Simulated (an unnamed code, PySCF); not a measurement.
Cl2F2HMoN, SMILES [NH]=[Mo]([F])([F])([Cl])[Cl], multiplicity 1.

Geometry optimised at PBE-D3(BJ)/def2-SVP. The spin state was assumed, not searched. The structure was generated by enumeration; whether it is a known compound was not checked. The def2 effective core potentials stand for the cores of Mo; spin–orbit coupling is left out.

Vertical ionisation energy (IE) and electron affinity (EA) in eV. Rows of orbital energies are one-electron estimates. Where ΔSCF, EOM or ADC give a negative EA the extra electron is unbound and the value depends on the basis.

| level | IE | EA |
|---|---|---|
| −ε(HOMO), −ε(LUMO), CAM-B3LYP/def2-TZVP (PySCF) | ? | ? |
| −ε(HOMO), −ε(LUMO), PBE/def2-TZVP (PySCF) | 7.89 | 5.41 |
| ΔSCF, PBE0/def2-SVPD (unnamed code), final states of multiplicity 2 and 2 | 11.29 | 3.31 |
| ΔSCF, PBE/def2-SVPD (unnamed code), final states of multiplicity 2 and 2 | 10.81 | 2.64 |

Q: Some entries are withheld; supply them. (The exact figures need the calculation; the answer reports its results.)

A: 
- −ε(HOMO), −ε(LUMO), CAM-B3LYP/def2-TZVP (PySCF), IE: 10.59
- −ε(HOMO), −ε(LUMO), CAM-B3LYP/def2-TZVP (PySCF), EA: 3.79

Q: What vertical singlet–triplet gap does ΔSCF give with PBE0/def2-SVPD (unnamed code) and with PBE/def2-SVPD (unnamed code)? (The exact figures need the calculation; the answer reports its results.)

A: 2.52 and 2.66 eV (triplet above singlet where positive).
